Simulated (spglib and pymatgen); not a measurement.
```cif
data_BaCa2I6
_chemical_formula_sum 'Ba1 Ca2 I6'
_space_group_name_H-M_alt 'P-31m'
_space_group_IT_number 162
_space_group_name_Hall '-P 3 2'
_cell_length_a 8.03784
_cell_length_b 8.03784
_cell_length_c 7.64081
_cell_angle_alpha 90.000
_cell_angle_beta 90.000
_cell_angle_gamma 120.000
loop_
_atom_site_label
_atom_site_type_symbol
_atom_site_symmetry_multiplicity
_atom_site_Wyckoff_symbol
_atom_site_fract_x
_atom_site_fract_y
_atom_site_fract_z
_atom_site_occupancy
Ba1 Ba 1 a 0.00000 0.00000 0.00000 1
Ca1 Ca 2 d 0.33333 0.66667 0.50000 1
I1 I 6 k 0.35343 0.35343 0.73255 1
```

Question: Treat the ions as point charges Ba +2, Ca +2, I -1: what are the Madelung potentials and the lattice sum per formula unit?

Answer: Ewald energy -63.25 eV per BaCa2I6 (-6103 kJ/mol). Potentials: Ba (1a) -12.84 V, Ca (2d) -13.53 V, I (6k) 7.78 V (zero of potential: the cell average). This is the point-charge term alone, without repulsion, polarisation or covalency.

Structure: Materials Project mp-757074, relaxed with DFT. (spglib and pymatgen; tolerance 0.01 Å.)
